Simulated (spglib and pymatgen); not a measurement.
# KGd2Cl7: a form to analyse

This cell was written in a non-standard basis with a shifted origin.

```
CELL_PARAMETERS angstrom
      6.03901    -7.39185    10.97390
     -1.70507     3.23175    17.76332
      0.78310   -10.55418    -7.35733
ATOMIC_POSITIONS crystal
  Cl 0.13955 0.61791 0.16094
  Cl 0.15705 0.47241 0.72384
  Cl 0.66975 0.83751 0.59504
  Cl 0.16645 0.96301 0.06344
  Cl 0.91205 0.73641 0.76654
  Cl 0.18395 0.72411 0.03294
  Cl 0.70545 0.22041 0.52784
  Cl 0.61805 0.80781 0.85224
  Cl 0.15705 0.37901 0.13044
  Cl 0.41145 0.73701 0.05874
  Cl 0.18395 0.07351 0.88234
  Cl 0.09425 0.26421 0.56074
  Cl 0.41145 0.60561 0.42734
  Cl 0.16645 0.86961 0.47004
  Cl 0.65375 0.35351 0.94784
  Cl 0.13955 0.26851 0.31154
  Cl 0.61805 0.12161 0.66604
  Cl 0.09425 0.71281 0.50934
  Cl 0.22925 0.07781 0.63314
  Cl 0.22925 0.62921 0.68454
  Cl 0.91205 0.60501 0.13514
  Cl 0.61005 0.78491 0.08714
  Cl 0.71345 0.18151 0.23114
  Cl 0.70545 0.53421 0.34164
  Cl 0.61005 0.16051 0.96274
  Cl 0.66975 0.98851 0.24604
  Cl 0.65375 0.50451 0.59884
  Cl 0.71345 0.55711 0.10674
  Gd 0.44215 0.55201 0.72394
  Gd 0.38475 0.91241 0.07564
  Gd 0.38475 0.48361 0.14684
  Gd 0.88135 0.79001 0.46994
  Gd 0.88135 0.61281 0.79274
  Gd 0.93875 0.85841 0.04704
  Gd 0.93875 0.42961 0.11824
  Gd 0.44215 0.72921 0.40114
  K  0.95545 0.16841 0.56004
  K  0.36805 0.17361 0.63384
  K  0.95545 0.08621 0.97784
  K  0.36805 0.25581 0.21604
```

Task: Reduce this cell to its standard setting and name the space group.

Result: Monoclinic, point group 2/m, Pearson symbol mP40; the primitive cell holds 40 atoms. Sites, in one of the equivalent choices of origin:

Space group P2₁/c (No. 14); a = 6.984 Å, b = 12.757 Å, c = 12.889 Å, α = 90.00°, β = 91.28°, γ = 90.00°

| atom | site | symmetry | x | y | z |
|---|---|---|---|---|---|
| K | 4e | 1 | 0.7937 | 0.2089 | 0.0343 |
| Gd | 4e | 1 | 0.2230 | 0.0356 | 0.2627 |
| Gd | 4e | 1 | 0.2804 | 0.3386 | 0.2540 |
| Cl | 4e | 1 | 0.0675 | 0.4743 | 0.3706 |
| Cl | 4e | 1 | 0.2497 | 0.1843 | 0.1042 |
| Cl | 4e | 1 | 0.4920 | 0.1745 | 0.3316 |
| Cl | 4e | 1 | 0.0222 | 0.4247 | 0.1171 |
| Cl | 4e | 1 | 0.5517 | 0.4378 | 0.3763 |
| Cl | 4e | 1 | 0.0047 | 0.2033 | 0.3255 |
| Cl | 4e | 1 | 0.5437 | 0.4069 | 0.1185 |

Coordinates from mp-1211663 of the Materials Project (computed, not measured). (spglib and pymatgen; tolerance 0.01 Å.)
